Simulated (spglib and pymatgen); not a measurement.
## TlPd₂ in Pnma

Space group Pnma (No. 62); a = 5.854 Å, b = 4.267 Å, c = 8.600 Å, α = β = γ = 90.00°

```json
[
 {"atom": "Tl", "site": "4c", "symmetry": ".m.", "x": "0.1785", "y": "0.7500", "z": "0.3979"},
 {"atom": "Pd", "site": "4c", "symmetry": ".m.", "x": "0.1570", "y": "0.7500", "z": "0.0720"},
 {"atom": "Pd", "site": "4c", "symmetry": ".m.", "x": "0.4305", "y": "0.2500", "z": "0.2342"}
]
```

In the conventional cell, repeated periodically, the Tl atom at (0.1785, 0.7500, 0.3979) of the first cell is removed; no atom relaxes.

Question: Which space group has the crystal after this change?

Answer: Monoclinic, point group m (order 2, from 8), Pearson symbol mP11. Geometry alone; nothing is said of energy. Sites in one of the equivalent settings:

Space group Pm (No. 6); a = 5.8536 Å, b = 4.2671 Å, c = 8.6001 Å, α = 90.00°, β = 90.00°, γ = 90.00°

```tsv
atom	site	symmetry	x	y	z
Tl	1a	m	0.8215	0.0000	0.6021
Tl	1b	m	0.6785	0.5000	0.1021
Tl	1a	m	0.3215	0.0000	0.8979
Pd	1a	m	0.8430	0.0000	0.9280
Pd	1b	m	0.1570	0.5000	0.0720
Pd	1b	m	0.6570	0.5000	0.4280
Pd	1a	m	0.3430	0.0000	0.5720
Pd	1a	m	0.9305	0.0000	0.2658
Pd	1b	m	0.0695	0.5000	0.7342
Pd	1b	m	0.5695	0.5000	0.7658
Pd	1a	m	0.4305	0.0000	0.2342
```

The structure is the DFT-relaxed one (GGA, GGA+U or r2SCAN) of Materials Project entry mp-1101944. Worked out with spglib and pymatgen to 0.01 Å.
